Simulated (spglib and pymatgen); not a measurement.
Ta$_{5}$AuS structure problem

```cif
data_Au16S16Ta80
_chemical_formula_sum 'Ta80 S16 Au16'
_space_group_name_H-M_alt 'F-43m'
_space_group_IT_number 216
_space_group_name_Hall 'F -4 2 3'
_cell_length_a 12.55752
_cell_length_b 12.55752
_cell_length_c 12.55752
_cell_angle_alpha 90.000
_cell_angle_beta 90.000
_cell_angle_gamma 90.000
loop_
_atom_site_label
_atom_site_type_symbol
_atom_site_symmetry_multiplicity
_atom_site_Wyckoff_symbol
_atom_site_fract_x
_atom_site_fract_y
_atom_site_fract_z
_atom_site_occupancy
Ta1 Ta 24 f 0.00000 0.00000 0.30295 1
Ta2 Ta 24 g 0.25000 0.25000 0.52703 1
Ta3 Ta 16 e 0.33172 0.33172 0.33172 1
Ta4 Ta 16 e 0.11719 0.11719 0.11719 1
S1 S 16 e 0.63089 0.63089 0.63089 1
Au1 Au 16 e 0.89900 0.89900 0.89900 1
```

### Question
Compute the powder pattern for neutron radiation (λ = 1.5401 Å).

### Answer
Simulated powder pattern, neutron, λ = 1.5401 Å (kinematic, ideal powder, no thermal factors, coherent scattering alone; the 30 strongest lines at most, above 1 %, up to 2θ = 90°):

```csv
2θ (°),d (Å),I/Imax (%),hkl
12.19,7.250,5.7,(111)
34.96,2.563,29,(422)
37.16,2.417,96,(511)+(333)
40.59,2.220,100,(440)
42.54,2.123,6.7,(531)
43.18,2.093,10.0,(442)+(600)
45.64,1.986,4.6,(620)
48.00,1.893,9.9,(622)
56.20,1.635,26,(731)+(553)
58.76,1.570,11,(800)
60.26,1.534,3.8,(733)
62.71,1.480,43,(822)+(660)
64.15,1.450,26,(555)+(751)
64.63,1.440,6.5,(662)
67.93,1.378,10,(753)+(911)
68.39,1.370,21,(842)
71.60,1.316,11,(931)
73.86,1.282,19,(844)
75.20,1.262,34,(933)+(771)
75.65,1.256,7.3,(860)+(10 0 0)
77.42,1.231,17,(862)+(10 2 0)
78.74,1.214,46,(951)+(773)
79.18,1.208,20,(10 2 2)+(666)
82.23,1.171,3.2,(953)
82.67,1.166,4.0,(10 4 0)+(864)
84.40,1.146,3.1,(10 4 2)
85.70,1.132,3.0,(11 1 1)+(775)
87.86,1.110,7.0,(880)
89.15,1.097,15,(955)+(11 3 1)
89.58,1.093,14,(882)+(10 4 4)
```

The structure is the DFT-relaxed one (GGA, GGA+U or r2SCAN) of Materials Project entry mp-669370. Worked out with spglib and pymatgen to 0.01 Å.
